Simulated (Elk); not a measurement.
# How far to go with the basis cutoff: AlAs (R3m, 2 atoms in the cell)

```
AlAs
1.0
    0.00000     2.84415     2.84415
    2.84415     0.00000     2.84415
    2.84415     2.84415     0.00000
Al As
1 1
Cartesian
  0.02887   0.02887   0.02887
  1.42207   1.42207   1.42207
```

Computed with PBEsol, all-electron FP-LAPW, Elk's shipped species files, default APW+lo basis (Elk 10.2.4).

Base settings: xctype = 22; rgkmax = 7; stype = 3; swidth = 0.00183747 Ha; ngridk = 3 3 3; rmtscf = 0.93.

The second cell is the first with its lattice scaled by 0.98.

The mesh stays at the base's, so the ladder's end is converged at best in this setting alone.

Only quantities that move along the ladder and can be compared are tabulated; the gap is left out on so coarse a mesh.

The starting cell has typed, rounded lattice constants, without a prior relaxation at this level. Its lattice was rescaled by up to half a per cent. One atom was moved a little off its site on purpose. Values depend on the basis (sphere radii, cutoffs, local orbitals), which need not be converged.

Steps (rgkmax): 4.14; 4.43; 4.7; 4.95; 5.19; 5.42; 5.86; 6.26; 6.64; 7; 7.34; 7.67; 8.13; 8.57; 9.26.

Problem. What is the coarsest rgkmax that holds the free energy within 5 meV/atom?

Solution. Not settled: the last two steps still differ by 4.2 meV/atom, over half the tolerance, so the ladder does not show it.

Problem. What is the coarsest rgkmax that holds the energy of the compressed cell less the first within 1 meV/atom of the last step, with all finer ones?

Solution. 8.13; the step before is off by 2.9 meV/atom.

```csv
rgkmax,free energy less the last step's (meV/atom),energy of the compressed cell less the first (meV/atom)
4.14,1767.57,-37.05
4.43,1257.36,-81.41
4.7,973.45,-5.24
4.95,691.12,72.04
5.19,531.50,44.18
5.42,444.48,41.75
5.86,260.08,23.62
6.26,160.04,19.64
6.64,93.80,31.65
7,59.68,28.58
7.34,35.19,31.00
7.67,23.97,25.44
8.13,10.24,27.87
8.57,4.20,28.28
9.26,0.00,28.37
```
